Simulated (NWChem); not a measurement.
Isomers of CH₅FO₂Si, each optimised at PBE0/def2-SVP with NWChem, gas phase unless a solvent is named. Flexible species stand in one conformer each, which need not be the lowest.  Relative energies count from the lowest isomer at each level and are electronic, without zero-point energy, on those geometries.

A: OC[Si@H](O)F
B: F[Si](C)(O)O
C: O[SiH](CF)O
D: CO[SiH](O)F

### Question
Rank them by relative energy, r2SCAN/def2-TZVP (kcal/mol), lowest first.

### Answer
B (0.0), D (26.3), A (57.9), C (68.7)
